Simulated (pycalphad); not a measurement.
An equivalent pycalphad script:

```python
from pycalphad import Database, equilibrium, calculate, variables as v
import numpy as np
db = Database('COST507.tdb')
comps = ['TI', 'TA', 'VA']
phases = ['BCC_A2', 'HCP_A3', 'LIQUID']
eq = equilibrium(db, comps, phases, {v.X('TA'): 0.0563, v.T: np.arange(2850, 499, -50), v.P: 101325, v.N: 1}, output=['HM', 'SM'])
```

Source of the numbers: pycalphad with the COST 507 light-alloy database (1999); pressure 1 atm. The data set is of 1999 and partly superseded. Phase fractions are per mole of atoms. Kinetics are ignored, which matters at the lower temperatures.

Results at three of the temperatures:

```
T = 2800.00 K, P = 101325 Pa, N = 1 mol of atoms
G = -216936 J/mol, H = 110178 J/mol, S = 116.83 J/(mol K)  (SER reference)
chemical potentials (J/mol): Ti -213488, Ta -274737
phase             fraction      x(Ti)      x(Ta)
LIQUID              1.0000     0.9437     0.0563
```

```
T = 1100.00 K, P = 101325 Pa, N = 1 mol of atoms
G = -53123 J/mol, H = 28790 J/mol, S = 74.47 J/(mol K)  (SER reference)
chemical potentials (J/mol): Ti -51752, Ta -76111
phase             fraction      x(Ti)      x(Ta)
BCC_A2              1.0000     0.9437     0.0563
```

```
T = 1050.00 K, P = 101325 Pa, N = 1 mol of atoms
G = -49456 J/mol, H = 25617 J/mol, S = 71.50 J/(mol K)  (SER reference)
chemical potentials (J/mol): Ti -48287, Ta -69051
phase             fraction      x(Ti)      x(Ta)
BCC_A2              0.6128     0.9221     0.0779
HCP_A3              0.3872     0.9779     0.0221
```

Changes of the phase set, refined by bisection:

| T (K) | phases above | phases below |
|---|---|---|
| 2011.5 | liquid | bcc + liquid |
| 1985.9 | bcc + liquid | bcc |
| 1075.3 | bcc | bcc + hcp |

BCC_A2 is bcc; HCP_A3 is hcp.
